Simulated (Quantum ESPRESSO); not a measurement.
**K(BH)$_{6}$: field gradients at the nuclei**

```yaml
crystal:
  lattice:
    - [0.00000, 5.26881, 5.26881]
    - [5.26881, 0.00000, 5.26881]
    - [5.26881, 5.26881, 0.00000]
  atoms:
    - { symbol: K, position: [0.25000, 0.25000, 0.25000] }
    - { symbol: K, position: [0.75000, 0.75000, 0.75000] }
    - { symbol: B, position: [0.22044, 0.77956, 0.05278] }
    - { symbol: B, position: [0.77956, 0.22044, 0.94722] }
    - { symbol: B, position: [0.94722, 0.05278, 0.77956] }
    - { symbol: B, position: [0.05278, 0.94722, 0.22044] }
    - { symbol: B, position: [0.05278, 0.22044, 0.77956] }
    - { symbol: B, position: [0.94722, 0.77956, 0.22044] }
    - { symbol: B, position: [0.77956, 0.94722, 0.05278] }
    - { symbol: B, position: [0.22044, 0.05278, 0.94722] }
    - { symbol: B, position: [0.77956, 0.05278, 0.22044] }
    - { symbol: B, position: [0.22044, 0.94722, 0.77956] }
    - { symbol: B, position: [0.05278, 0.77956, 0.94722] }
    - { symbol: B, position: [0.94722, 0.22044, 0.05278] }
    - { symbol: H, position: [0.09287, 0.90713, 0.37603] }
    - { symbol: H, position: [0.90713, 0.09287, 0.62397] }
    - { symbol: H, position: [0.62397, 0.37603, 0.90713] }
    - { symbol: H, position: [0.37603, 0.62397, 0.09287] }
    - { symbol: H, position: [0.37603, 0.09287, 0.90713] }
    - { symbol: H, position: [0.62397, 0.90713, 0.09287] }
    - { symbol: H, position: [0.90713, 0.62397, 0.37603] }
    - { symbol: H, position: [0.09287, 0.37603, 0.62397] }
    - { symbol: H, position: [0.90713, 0.37603, 0.09287] }
    - { symbol: H, position: [0.09287, 0.62397, 0.90713] }
    - { symbol: H, position: [0.37603, 0.90713, 0.62397] }
    - { symbol: H, position: [0.62397, 0.09287, 0.37603] }
```
The geometry is a computed Materials Project entry, not a measured one. It is K(BH)6 in Fm-3; whether this form has been observed was not checked. Stability against distortions was not tested.

Convention: |Vzz| is the largest principal value, η_Q = (Vxx − Vyy)/Vzz, |C_Q| = |eQVzz/h|. Cores are frozen. Against all-electron runs on small test molecules, this scheme's |Vzz| missed by +19 % on B, −3 to +1 % on H.

Quadrupole moments taken as inputs (sizes, barn, from the tables of PySCF and pymatgen): ³⁹K 0.0585, ¹¹B 0.0406, ²H 0.00286.

Problem. What do the calculations give at each independent site (field gradients by PBE PAW (JTH datasets; density from pw.x of a modified build of Quantum ESPRESSO, gradients reconstructed from it by a script), 30 Ha, k-mesh 4×4×4 through Γ)?

Solution. 
| site | site symmetry | Vzz (a.u.) | η_Q | ∣C_Q∣ (MHz) |
|---|---|---|---|---|
| K (atoms 1, 2) | 23 | 0 | – | 0 (³⁹K) |
| B (atoms 3, 4, 5, 6, 7, 8, …) | m | -0.099 | 0.08 | 0.94 (¹¹B) |
| H (atoms 15, 16, 17, 18, 19, 20, …) | m | 0.199 | 0.06 | 0.13 (²H) |
